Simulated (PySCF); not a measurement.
Gas-phase reaction: GaH₃ = GaH + 2 H

Energies from PySCF, thermal terms from the rigid-rotor harmonic-oscillator model, ideal gas at 1 bar. † marks an energy on the PBE0/def2-TZVP geometry and frequencies; other levels use their own. MP2 freezes the core. 6-31G* has spherical d functions here. Open shells (unrestricted): H (multiplicity 2); the rest are closed-shell singlets. Ga: all electrons, no relativistic terms. GaH₃, GaH: computed as isolated molecules; such fragments, hydroxides, amides, oligomers or adducts are transient or little studied in the gas. MP2 isn't extrapolated to the basis-set limit.

```json
[
 {"level": "BLYP/def2-TZVP†", "ΔH°(298 K), kJ": "480"},
 {"level": "HF/6-31G*", "ΔH°(298 K), kJ": "(withheld)"},
 {"level": "M06-2X/def2-TZVP†", "ΔH°(298 K), kJ": "495"},
 {"level": "MP2/def2-SVP†", "ΔH°(298 K), kJ": "486"},
 {"level": "PBE/def2-SVP", "ΔH°(298 K), kJ": "(withheld)"},
 {"level": "PBE/def2-TZVP†", "ΔH°(298 K), kJ": "486"},
 {"level": "PBE0/def2-SVP†", "ΔH°(298 K), kJ": "(withheld)"},
 {"level": "r2SCAN/def2-TZVP†", "ΔH°(298 K), kJ": "(withheld)"},
 {"level": "ωB97X-V/def2-TZVP†", "ΔH°(298 K), kJ": "518"}
]
```

Complete the blanks.


- HF/6-31G*, ΔH°(298 K), kJ: 400
- PBE/def2-SVP, ΔH°(298 K), kJ: 486
- PBE0/def2-SVP†, ΔH°(298 K), kJ: 497
- r2SCAN/def2-TZVP†, ΔH°(298 K), kJ: 517
